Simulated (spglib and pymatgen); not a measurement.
Simulated powder pattern, Co Kα, λ = 1.79026 Å (kinematic, ideal powder, no thermal factors, no anomalous dispersion; the 14 strongest lines at most, above 1 %, up to 2θ = 90°):

```
2θ (°)  I/Imax (%)
------  ----------
18.84           12
27.83           12
36.19          100
38.21           31
44.89           26
45.58           89
46.29           33
53.78           22
61.53           16
67.88           12
72.58           13
73.63           18
85.30           16
86.13           13
```

To which candidate does the pattern belong?
A) Pr3Pt2, R-3, hexagonal axes (No. 148), a = b = 9.0553 Å, c = 17.2174 Å, α = β = 90.00°, γ = 120.00°
B) K2Pt, Fm-3m (No. 225), a = b = c = 7.5629 Å, α = β = γ = 90.00°
C) PrPt, Cmcm (No. 63), a = 3.9580 Å, b = 10.9388 Å, c = 4.5548 Å, α = β = γ = 90.00°
D) GePt, Pnma (No. 62), a = 5.7560 Å, b = 3.7300 Å, c = 6.1116 Å, α = β = γ = 90.00°

C, PrPt, Cmcm (No. 63), a = 3.9580 Å, b = 10.9388 Å, c = 4.5548 Å, α = β = γ = 90.00°

Other candidates: GePt, DFT-relaxed, Materials Project mp-542640; Pr3Pt2, DFT-relaxed, Materials Project mp-1104177; K2Pt, DFT-relaxed, Materials Project mp-1062676.

Coordinates from mp-12607 of the Materials Project (computed, not measured). Worked out with spglib and pymatgen to 0.01 Å.
